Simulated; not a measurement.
A set of related cells and their work function (top / bottom face where they differ).

Cell A: a slab of composition Ta60N36O60, 156 atoms, square cell of 9.38 Å (88.0 Å²), symmetry P1 within 0.02 Å, 23.5 Å thick under 14 Å of vacuum, in-plane vectors held at the given values, so it may be strained; planes from bottom to top: Ta9N9 × 3 | Ta9N8 | N | Ta8O19 | Ta6O13 | TaO2 | Ta3O8 | Ta2O7 | Ta4O9 | O × 2; a model cell; partly filled levels (a metallic host or states in the gap) with PBE; spin state with PBE: run without spin, k-point mesh 2×2×1.
```
CELL_PARAMETERS angstrom
      9.38186     0.00000     0.00000
      0.00000     9.38186     0.00000
      0.00000     0.00000    37.95720
ATOMIC_POSITIONS crystal
  N  0.62740 0.99441 0.27840
  N  0.46228 0.81300 0.21821
  N  0.62749 0.97685 0.39359
  N  0.44476 0.80350 0.33732
  Ta 0.47667 0.81288 0.28045
  Ta 0.63975 0.95205 0.22397
  Ta 0.48686 0.79792 0.39509
  Ta 0.62387 0.96648 0.33748
  N  0.60918 0.30108 0.27873
  N  0.45577 0.14062 0.21844
  N  0.62156 0.30082 0.39232
  N  0.48552 0.14556 0.33683
  Ta 0.44284 0.13706 0.28138
  Ta 0.61047 0.29976 0.22513
  Ta 0.43570 0.13309 0.39321
  Ta 0.65003 0.31073 0.33520
  N  0.29400 0.95246 0.27789
  N  0.13209 0.81083 0.21455
  N  0.26028 0.06295 0.42637
  N  0.13187 0.81735 0.33736
  Ta 0.12727 0.78674 0.27701
  Ta 0.27883 0.99574 0.22397
  Ta 0.17850 0.87170 0.40431
  Ta 0.30215 0.98153 0.33789
  N  0.63354 0.62592 0.27913
  N  0.45910 0.47710 0.21268
  N  0.63808 0.63281 0.39222
  N  0.46028 0.47239 0.33635
  Ta 0.45629 0.47840 0.27501
  Ta 0.64134 0.62141 0.22523
  Ta 0.44514 0.48717 0.39292
  Ta 0.63524 0.67001 0.33486
  N  0.28756 0.31983 0.27894
  N  0.12165 0.14707 0.21305
  N  0.29834 0.31624 0.39204
  N  0.11437 0.14639 0.33357
  Ta 0.13802 0.13486 0.27533
  Ta 0.28609 0.32634 0.22529
  Ta 0.11754 0.15585 0.39013
  Ta 0.29914 0.28396 0.33474
  N  0.95932 0.97476 0.27900
  N  0.79828 0.80110 0.21061
  N  0.97069 0.96587 0.39876
  N  0.80827 0.81200 0.33190
  Ta 0.78430 0.80852 0.27397
  Ta 0.95691 0.97383 0.22466
  Ta 0.81780 0.78981 0.39433
  Ta 0.95980 0.97236 0.34018
  N  0.30886 0.64813 0.28213
  N  0.12051 0.47457 0.21758
  N  0.26750 0.64787 0.39849
  N  0.13710 0.46236 0.33576
  Ta 0.12599 0.48963 0.27805
  Ta 0.31553 0.65176 0.22569
  Ta 0.11044 0.48223 0.39199
  Ta 0.28144 0.64349 0.34306
  N  0.98280 0.30949 0.28005
  N  0.78832 0.13772 0.21286
  N  0.95561 0.30577 0.39971
  N  0.79348 0.13311 0.33521
  Ta 0.79653 0.15431 0.27608
  Ta 0.94251 0.29584 0.22440
  Ta 0.80111 0.12537 0.39530
  Ta 0.95087 0.32067 0.33857
  N  0.94177 0.63891 0.27932
  N  0.79749 0.46885 0.21688
  N  0.95770 0.63026 0.39666
  N  0.78847 0.49782 0.33725
  Ta 0.79591 0.45587 0.27981
  Ta 0.97643 0.65224 0.22430
  Ta 0.78052 0.45049 0.39378
  Ta 0.97217 0.64020 0.33797
  O  0.09729 0.00444 0.71744
  O  0.33988 0.71077 0.50796
  O  0.65901 0.94745 0.78453
  O  0.23061 0.57075 0.58726
  O  0.95582 0.95215 0.78195
  O  0.22671 0.53419 0.78404
  O  0.47242 0.42943 0.60404
  O  0.99594 0.59523 0.47411
  O  0.51927 0.62238 0.68769
  O  0.17694 0.81700 0.45802
  O  0.07813 0.02803 0.50176
  O  0.65975 0.01208 0.67054
  O  0.26464 0.29591 0.47509
  O  0.79291 0.11513 0.44732
  O  0.37446 0.97314 0.49844
  O  0.50810 0.80047 0.45337
  O  0.75459 0.47614 0.45039
  O  0.31387 0.93687 0.63510
  O  0.79529 0.19530 0.60070
  O  0.94647 0.67015 0.60901
  O  0.62527 0.68691 0.76194
  O  0.98476 0.30171 0.77730
  O  0.80524 0.12808 0.73844
  O  0.32526 0.11484 0.68523
  O  0.79746 0.16090 0.53033
  O  0.55612 0.23601 0.47593
  O  0.82485 0.67664 0.68088
  O  0.64656 0.25337 0.80088
  O  0.56678 0.72936 0.55610
  O  0.27003 0.66027 0.76357
  O  0.85145 0.87617 0.48554
  O  0.83069 0.58641 0.55095
  O  0.23971 0.09362 0.77928
  O  0.99524 0.37591 0.57812
  O  0.61774 0.97158 0.52639
  O  0.49692 0.44445 0.52654
  O  0.36953 0.83119 0.71742
  O  0.55811 0.21281 0.72125
  O  0.30425 0.24512 0.56648
  O  0.51125 0.08306 0.59040
  O  0.05829 0.53858 0.71149
  O  0.06371 0.73712 0.53669
  O  0.24998 0.93446 0.56028
  O  0.67735 0.34773 0.66557
  O  0.78090 0.90243 0.58559
  O  0.79102 0.75261 0.83078
  O  0.12105 0.78506 0.66805
  O  0.65320 0.61363 0.62210
  O  0.36838 0.14039 0.76063
  O  0.00787 0.43402 0.64555
  O  0.91658 0.17290 0.66621
  O  0.92522 0.62117 0.77243
  O  0.45809 0.49275 0.44915
  O  0.17487 0.47106 0.52736
  O  0.37481 0.38707 0.67064
  O  0.97420 0.27993 0.48073
  O  0.16247 0.28967 0.73047
  O  0.65459 0.64740 0.49429
  O  0.42757 0.45310 0.73886
  O  0.13499 0.14885 0.61493
  Ta 0.35144 0.28036 0.71488
  Ta 0.73335 0.16283 0.69013
  Ta 0.37322 0.13505 0.46769
  Ta 0.10847 0.42629 0.48275
  Ta 0.32900 0.67443 0.44944
  Ta 0.03516 0.56890 0.57141
  Ta 0.73628 0.69927 0.58422
  Ta 0.54133 0.47986 0.65313
  Ta 0.52708 0.80971 0.50907
  Ta 0.24582 0.92826 0.68786
  Ta 0.99510 0.62415 0.66843
  Ta 0.46088 0.65029 0.73683
  Ta 0.35722 0.43260 0.56466
  Ta 0.05558 0.47909 0.75959
  Ta 0.30517 0.05642 0.59680
  Ta 0.82595 0.69463 0.46700
  Ta 0.80039 0.78959 0.78669
  Ta 0.69491 0.07061 0.57085
  Ta 0.61272 0.12926 0.76837
  Ta 0.97253 0.26103 0.62323
  Ta 0.18453 0.86316 0.51502
  Ta 0.04418 0.10659 0.75953
  Ta 0.59372 0.43073 0.48175
  Ta 0.88814 0.09302 0.48996
```

Cell B: a slab of composition Ta60N36O61, 157 atoms, square cell of 9.38 Å (88.0 Å²), symmetry P1 within 0.02 Å, 24.3 Å thick under 14 Å of vacuum, in-plane vectors held at the given values, so it may be strained; planes from bottom to top: Ta9N9 × 3 | Ta9N8 | N | Ta6O14 | Ta2O3 | O4 | Ta6O14 | Ta4O8 | Ta2O7 | Ta4O10 | O; a model cell; partly filled levels (a metallic host or states in the gap) with PBE; spin state with PBE: run without spin, k-point mesh 2×2×1.
```xyz
157
Lattice="9.3819 0.0000 0.0000 0.0000 9.3819 0.0000 0.0000 0.0000 37.9572" Properties=species:S:1:pos:R:3 pbc="T T T"
N      5.8499    -0.2558    10.3694
N      4.3526     7.4728     7.6896
N      5.8924    -0.3155    14.7699
N      4.1849     7.4427    12.3571
Ta     4.3138     7.4858    10.1357
Ta     5.8884    -0.3815     8.3069
Ta     4.5739     7.4889    14.5588
Ta     5.9239    -0.4592    12.5236
N      6.0811     2.7509    10.3815
N      4.2683     1.2267     7.9169
N      5.8345     2.7463    14.6964
N      4.3861     1.0688    12.5118
Ta     4.3083     1.3447    10.2892
Ta     5.7011     2.7481     8.3002
Ta     4.1241     1.2759    14.7369
Ta     5.6281     2.8170    12.5450
N      2.8252    -0.2930    10.3628
N      1.2438     7.5128     7.7806
N      2.1497     0.4777    16.0746
N      1.2105     7.4646    12.3613
Ta     1.1606     7.6627    10.1786
Ta     2.8635    -0.4510     8.1907
Ta     1.5911     8.0691    15.2695
Ta     2.7959    -0.3668    12.7572
N      5.7793     5.7742    10.3258
N      4.3322     4.3598     7.8521
N      5.9797     5.8656    14.6006
N      4.3680     4.5273    12.4365
Ta     4.3087     4.1797    10.2593
Ta     5.9285     5.9906     8.2740
Ta     4.1586     4.3843    14.6236
Ta     5.9416     6.1612    12.4452
N      2.5534     2.7713    10.3466
N      1.1957     1.2595     7.8949
N      2.7125     2.8309    14.8067
N      1.1935     1.2505    12.4275
Ta     1.1320     1.1010    10.2110
Ta     2.6224     2.8223     8.2675
Ta     1.0011     1.3326    14.5599
Ta     2.8677     2.7432    12.5689
N      8.9031    -0.4467    10.4893
N      7.4551     7.4880     7.9029
N      9.0272    -0.3557    15.1284
N      7.6418     7.4862    12.4776
Ta     7.3320     7.4026    10.2574
Ta     9.0518    -0.2273     8.2620
Ta     7.6662     7.3728    14.7416
Ta     9.0593    -0.3570    12.8012
N      2.7674     5.8877    10.3346
N      1.2016     4.4076     7.7256
N      2.5665     5.9361    14.8977
N      1.3085     4.3448    12.3521
Ta     1.1092     4.4256    10.1133
Ta     2.8559     5.8730     8.2352
Ta     1.0588     4.3882    14.5946
Ta     2.6827     5.8599    12.7397
N      8.9787     2.7451    10.2988
N      7.4428     1.2550     7.9662
N      8.8912     2.8008    14.6421
N      7.4227     1.2288    12.6120
Ta     7.5607     1.1234    10.1850
Ta     8.9684     2.9842     8.2705
Ta     7.4331     1.0279    14.8534
Ta     9.0503     3.0065    12.4256
N      9.0604     6.0649    10.3511
N      7.4339     4.3887     8.0295
N      8.9489     5.8011    14.8960
N      7.2701     4.3079    12.5353
Ta     7.5443     4.4392    10.4248
Ta     9.1835     6.0244     8.2213
Ta     7.3838     4.2824    14.6233
Ta     9.0397     5.8577    12.6640
O      1.0009     9.6961    27.6462
O      3.5429     4.8345    19.8965
O      6.4058     9.1608    30.2212
O      2.1202     5.5476    22.1673
O      9.1418     9.1462    30.1403
O      2.3025     5.1827    30.4203
O      4.1302     4.3766    23.7089
O      8.6254     6.1632    17.9969
O      4.9884     6.1382    26.6410
O      1.8146     7.3363    17.1478
O      9.3820     9.5138    19.0837
O      6.5057     0.5320    25.6927
O      1.2918     3.6965    16.9861
O      7.1613     1.5237    16.8605
O      2.3972     1.0777    18.7982
O      4.8399     7.0952    17.7815
O      7.4421     4.1667    16.7084
O      2.8842     9.1347    24.4862
O      7.7856     1.9207    23.2976
O      8.7575     6.4131    22.9812
O      5.9534     6.7222    29.4417
O      9.4406     3.0474    30.0548
O      7.7961     1.4844    28.4671
O      3.2563     1.2596    26.5734
O      7.1341     0.7978    20.6555
O      4.4230     1.8228    16.8103
O      7.7651     6.5454    26.2320
O      6.3297    12.0340    30.8479
O      5.2925     5.2382    21.5072
O      2.5338     6.2796    29.4419
O      7.0634     8.5712    18.1860
O      7.7871     5.5200    20.8620
O      2.4259     1.0531    30.0086
O      9.4409     3.7002    22.2824
O      5.8213     7.4892    20.8437
O      5.9869     2.3850    18.9799
O      3.4323     7.9416    27.6794
O      5.4675     2.2375    27.8269
O      3.1474     2.5526    21.8264
O      4.8744     0.9082    22.8685
O      0.5649     5.2479    27.5566
O      0.6353     7.2829    20.5509
O      3.2541     7.6063    19.7175
O      6.5004     3.5604    25.6830
O      7.1538     8.3613    22.9408
O      7.5210     7.3239    32.0334
O      1.1629     7.6181    25.7797
O      6.1822     5.8740    23.9042
O      3.6621     1.5562    29.3982
O      9.5965     4.5628    24.7894
O      8.8478     2.1357    25.7782
O      8.8477     6.0311    29.8956
O      4.2123     4.4071    16.7619
O      0.8011     4.7025    19.6973
O      3.7158     3.8999    26.1040
O      8.6302     2.6937    18.7975
O      1.7157     3.0140    28.2537
O      6.0300     5.1574    18.5582
O      4.2446     4.4659    28.6368
O      1.6383     2.0156    23.9249
Ta     3.4890     2.8418    27.6642
Ta     7.1101     1.8911    26.6125
Ta     2.5286     1.9594    17.2263
Ta    -0.0922     4.3258    18.1865
Ta     3.3966     6.3152    16.7940
Ta     0.2213     5.4578    21.5888
Ta     6.8552     6.4968    22.2717
Ta     5.2167     4.8413    25.2892
Ta     4.7555     6.2595    19.7886
Ta     2.3778     8.9538    26.5380
Ta     0.0465     6.0869    25.9732
Ta     4.4145     6.3088    28.4950
Ta     3.5483     4.3674    21.9394
Ta     0.7219     4.7139    29.4155
Ta     2.9315     0.9037    23.0231
Ta     6.9255     6.8346    17.6190
Ta     7.6479     7.6184    30.3534
Ta     6.6907     0.6742    22.4877
Ta     5.9962     1.4893    29.6159
Ta     9.3681     2.8573    24.0777
Ta     1.6637     8.6245    19.9132
Ta     0.5667     1.2239    29.3006
Ta     5.8515     3.2497    17.4146
Ta     7.7168     0.9561    18.8246
O      2.0517     9.3838    21.6061
```

All numbers come from an electronic-structure code, plane waves with PAW, the program's default PAW set, cutoff 420 eV, 500 eV for r2SCAN. The structures are at rest with PBE, within the held lattices; other levels are single points on them. Neutral cells; Fermi-Dirac smearing of at most 0.05 eV in the solids, energies taken to zero width. The lattices are those relaxed with PBE or held as stated, so at other levels the solids can be strained, which adds to the spread. Larger cells are relaxed on a coarser mesh till forces fall under 0.03 eV/Å, which some starts already meet. No structure search was made; lower ones may exist. The runs are scalar-relativistic, without spin-orbit coupling. No correction for cell size. A dispersion term ran beside these levels; it doesn't touch the electrons. Vacuum level less Fermi level; the slabs are metallic.

Problem. What does PBE give for the work function (top / bottom face where they differ) of each cell (eV)?

Solution. 
| system | PBE |
|---|---|
| A | 6.84 / 3.11 |
| B | 7.07 / 3.07 |

With PBE the top face's value of B exceeds that of A by 0.23 eV.

Problem. Does the picture change with the functional?

Solution. 
```tsv
system	r2SCAN
A	7.07 / 3.02
B	7.30 / 2.98
```

With r2SCAN the top face's value of B exceeds that of A by 0.23 eV.
